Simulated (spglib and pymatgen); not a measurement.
## Dy(SiPd)₂: one structure

```
Dy(SiPd)2
1.0
   -2.06457     2.06457     4.96307
    2.06457    -2.06457     4.96307
    2.06457     2.06457    -4.96307
Dy Si Pd
1 2 2
Direct
  0.00000   0.00000   0.00000
  0.61645   0.61645   0.00000
  0.38355   0.38355   0.00000
  0.25000   0.75000   0.50000
  0.75000   0.25000   0.50000
```

**Question.** Give the reciprocal lattice vectors (with 2π) and the volume of the Brillouin zone.

**Answer.** rows in 1/Å:
```
0.0000  1.5217  0.6330
1.5217  0.0000  0.6330
1.5217  1.5217  0.0000
```

Zone volume 2.931 Å⁻³.

**Question.** How many irreducible k-points remain of a Γ-centred 8×8×8 mesh, with time reversal?

**Answer.** 59 of 512.

Structure: Materials Project mp-3301, relaxed with DFT. Analysis: spglib and pymatgen, 0.01 Å.
